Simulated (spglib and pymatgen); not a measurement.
Space group F-43m (No. 216); a = b = c = 13.796 Å, α = β = γ = 90.00°

```json
[
 {"atom": "Ce", "site": "16e", "symmetry": ".3m", "x": "0.9048", "y": "0.9048", "z": "0.9048"},
 {"atom": "Ce", "site": "24f", "symmetry": "2.mm", "x": "0.0000", "y": "0.0000", "z": "0.3096"},
 {"atom": "Ce", "site": "24g", "symmetry": "2.mm", "x": "0.0613", "y": "0.2500", "z": "0.2500"},
 {"atom": "Mg", "site": "16e", "symmetry": ".3m", "x": "0.6708", "y": "0.6708", "z": "0.6708"},
 {"atom": "Ru", "site": "16e", "symmetry": ".3m", "x": "0.1131", "y": "0.1131", "z": "0.1131"}
]
```

**Question.** How many optical modes are there at Γ, of which symmetry, and which show in IR and Raman spectra?

**Answer.** Point group -43m, 24 atoms in the primitive cell, 72 modes. Γ = 5A1 + 5E + 7T1 + 12T2. Acoustic: T2. IR active: 11T2. Raman active: 5A1 + 5E + 11T2. Silent: 7T1. (Labels as in phonopy's character tables, standard setting.)

Coordinates from mp-866461 of the Materials Project (computed, not measured). Worked out with spglib and pymatgen to 0.01 Å.
